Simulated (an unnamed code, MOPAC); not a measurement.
Dissociation curve of Be2, singlet.

Computed with: NEVPT4(SD) = unnamed code with FIC NEVPT4(SD) on CASSCF(4,8)/cc-pVQZ, frozen core; PM7, restricted, heats of formation (MOPAC); UKS-PBE = unrestricted PBE/cc-pVQZ run with the unnamed code.

Energies are in kcal/mol, each relative to the lowest point of its own curve near equilibrium.

```
R / Å  NEVPT4(SD)  PM7  UKS-PBE
-----  ----------  ---  -------
1.88         14.8  6.7     11.7
2.04          5.5  2.3      4.3
2.11          3.3  1.3      2.3
2.30          0.4  0.1      0.1
2.41          0.0  0.0      0.0
2.52          0.0  0.1      0.3
2.62          0.2  0.2      0.8
2.69          0.3  0.3      1.3
2.79          0.5  0.5      2.0
2.90          0.7  0.7      2.9
3.07          1.0  1.0      4.2
3.41          1.1  1.4      6.5
3.78          1.2  1.6      8.1
4.16          1.3  1.8      9.0
4.57          1.3  1.8      9.5
5.00          1.4  1.8      9.8
5.49          1.5  1.8      9.9
6.15          1.5  1.8     10.0
6.84          1.5  1.8     10.1
7.52          1.5  1.8     10.1
```

At the longest distance, 7.52 Å, UKS-PBE lies highest above its minimum (10.1 kcal/mol) and NEVPT4(SD) lowest (1.5 kcal/mol).

The unrestricted determinant behind UKS-PBE is spin-contaminated at 1.88 to 2.52 Å (<S²> up to 0.7, against 0.00 for a pure singlet).
